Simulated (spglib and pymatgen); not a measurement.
```
CELL_PARAMETERS angstrom
      0.00000     2.60492     2.60492
      2.60492     0.00000     2.60492
      2.60492     2.60492     0.00000
ATOMIC_POSITIONS crystal
  Nd 0.00000 0.00000 0.00000
```

Give the reciprocal lattice vectors (with 2π) and the volume of the Brillouin zone.

rows in 1/Å:
```
-1.2060   1.2060   1.2060
 1.2060  -1.2060   1.2060
 1.2060   1.2060  -1.2060
```

Zone volume 7.017 Å⁻³.

Reduce the Γ-centred 12×12×12 Monkhorst–Pack mesh by symmetry and time reversal: how many points are left?

72 of 1728.

Which high-symmetry points and path would a band plot use?

This is not unique; one that fits is the path of Hinuma et al. (seekpath, lattice type cF2): Γ–X, X–U, K–Γ, Γ–L, L–W, W–X.

```json
[
 {"point": "Γ", "k1": "0.0000", "k2": "0.0000", "k3": "0.0000"},
 {"point": "X", "k1": "0.5000", "k2": "0.0000", "k3": "0.5000"},
 {"point": "U", "k1": "0.6250", "k2": "0.2500", "k3": "0.6250"},
 {"point": "K", "k1": "0.3750", "k2": "0.3750", "k3": "0.7500"},
 {"point": "L", "k1": "0.5000", "k2": "0.5000", "k3": "0.5000"},
 {"point": "W", "k1": "0.5000", "k2": "0.2500", "k3": "0.7500"}
]
```

Structure: Materials Project mp-159, relaxed with DFT. Worked out with spglib and pymatgen to 0.01 Å.
